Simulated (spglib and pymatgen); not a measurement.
## Te₈IrI₅: one structure

```cif
data_I10Ir2Te16
_chemical_formula_sum 'Te16 Ir2 I10'
_space_group_name_H-M_alt 'P-1'
_space_group_IT_number 2
_space_group_name_Hall '-P 1'
_cell_length_a 10.03186
_cell_length_b 10.60196
_cell_length_c 11.77637
_cell_angle_alpha 102.517
_cell_angle_beta 112.318
_cell_angle_gamma 92.552
loop_
_atom_site_label
_atom_site_type_symbol
_atom_site_symmetry_multiplicity
_atom_site_Wyckoff_symbol
_atom_site_fract_x
_atom_site_fract_y
_atom_site_fract_z
_atom_site_occupancy
Te1 Te 2 i 0.42040 0.69180 0.01540 1
Te2 Te 2 i 0.45430 0.14030 0.73370 1
Te3 Te 2 i 0.70680 0.72960 0.00520 1
Te4 Te 2 i 0.20080 0.06040 0.77340 1
Te5 Te 2 i 0.43150 0.06190 0.11750 1
Te6 Te 2 i 0.79640 0.30390 0.32990 1
Te7 Te 2 i 0.94740 0.17360 0.08190 1
Te8 Te 2 i 0.09740 0.96860 0.16990 1
Ir1 Ir 2 i 0.69130 0.12440 0.10550 1
I1 I 2 i 0.70700 0.12630 0.48210 1
I2 I 2 i 0.53040 0.43240 0.29510 1
I3 I 2 i 0.08280 0.48640 0.73920 1
I4 I 2 i 0.09680 0.21710 0.41570 1
I5 I 2 i 0.19670 0.65020 0.13450 1
```

List the strongest reflections for Fe Kα radiation (λ = 1.93735 Å).

Simulated powder pattern, Fe Kα, λ = 1.93735 Å (kinematic, ideal powder, no thermal factors, no anomalous dispersion; the 30 strongest lines at most, above 1 %, up to 2θ = 90°):

| 2θ (°) | I/Imax (%) | hkl |
|---|---|---|
| 10.55 | 100 | (001) |
| 10.85 | 58 | (010) |
| 12.48 | 63 | (-1 0 1) |
| 13.09 | 29 | (0 -1 1) |
| 15.09 | 22 | (1 -1 0) |
| 17.39 | 9.9 | (110) |
| 25.20 | 13 | (2 1 -1) |
| 25.49 | 8.7 | (1 -2 1) |
| 31.34 | 19 | (1 -2 2) |
| 34.14 | 24 | (1 -3 1) |
| 34.33 | 45 | (022) |
| 34.39 | 17 | (-3 0 2) |
| 36.09 | 29 | (3 1 -2) |
| 36.51 | 30 | (013) |
| 36.53 | 30 | (3 1 -1) |
| 38.01 | 40 | (1 -3 2) |
| 39.28 | 9.2 | (-3 2 1) |
| 40.80 | 11 | (1 2 -4) |
| 41.22 | 9.4 | (-3 2 2) |
| 41.90 | 10 | (3 -1 1)+(-1 3 2) |
| 42.56 | 8.8 | (2 3 -3) |
| 43.63 | 30 | (023) |
| 45.53 | 9.4 | (-4 0 2) |
| 48.39 | 13 | (4 1 -3) |
| 51.86 | 17 | (4 -2 0) |
| 54.94 | 12 | (2 4 -4) |
| 58.12 | 9.0 | (420) |
| 59.09 | 12 | (-1 5 1) |
| 59.35 | 10 | (1 -1 5) |
| 60.06 | 8.7 | (331)+(4 3 -4) |

Structure: Materials Project mp-1193838, relaxed with DFT. Analysis: spglib and pymatgen, 0.01 Å.
